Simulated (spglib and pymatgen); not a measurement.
## MgBIr: one structure

Space group P6₂22 (No. 180); a = b = 5.2760 Å, c = 9.4453 Å, α = β = 90.00°, γ = 120.00°

```
atom  site  symmetry       x       y       z
----  ----  --------  ------  ------  ------
Mg      3c       222  0.5000  0.0000  0.0000
Mg      3b       222  0.0000  0.0000  0.1667
B       6j       ..2  0.2058  0.6029  0.1667
Ir      6f       2..  0.5000  0.5000  0.0444
```

**Question.** List the strongest reflections for Cu Kα radiation (λ = 1.54184 Å).

**Answer.** Simulated powder pattern, Cu Kα, λ = 1.54184 Å (kinematic, ideal powder, no thermal factors, no anomalous dispersion; the 30 strongest lines at most, above 1 %, up to 2θ = 90°):

| 2θ (°) | I/Imax (%) | hkl |
|---|---|---|
| 19.43 | 38 | (1 0 -1 0) |
| 21.61 | 11 | (1 0 -1 1) |
| 27.16 | 100 | (1 0 -1 2) |
| 28.35 | 21 | (0003) |
| 33.98 | 7.1 | (1 1 -2 0) |
| 34.60 | 17 | (1 0 -1 3) |
| 39.11 | 40 | (1 1 -2 2) |
| 39.44 | 88 | (2 0 -2 0) |
| 43.12 | 20 | (1 0 -1 4) |
| 44.82 | 11 | (1 1 -2 3) |
| 49.28 | 33 | (2 0 -2 3) |
| 51.97 | 11 | (1 1 -2 4) |
| 52.41 | 22 | (1 0 -1 5) |
| 53.03 | 5.3 | (2 1 -3 0) |
| 56.76 | 30 | (2 1 -3 2) |
| 60.26 | 14 | (1 1 -2 5) |
| 61.21 | 7.0 | (2 1 -3 3) |
| 64.26 | 11 | (3 0 -3 2) |
| 67.15 | 9.8 | (2 1 -3 4) |
| 71.53 | 16 | (2 2 -4 0) |
| 73.13 | 11 | (1 0 -1 7) |
| 74.07 | 3.7 | (3 0 -3 4) |
| 74.43 | 15 | (2 1 -3 5) |
| 78.08 | 12 | (3 1 -4 2) |
| 78.65 | 8.9 | (2 2 -4 3) |
| 79.84 | 9.0 | (1 1 -2 7) |
| 81.11 | 6.0 | (3 0 -3 5) |
| 81.96 | 3.6 | (3 1 -4 3) |
| 84.89 | 10.0 | (4 0 -4 0) |
| 87.32 | 5.2 | (3 1 -4 4) |

The structure is the DFT-relaxed one (GGA, GGA+U or r2SCAN) of Materials Project entry mp-569048. Worked out with spglib and pymatgen to 0.01 Å.
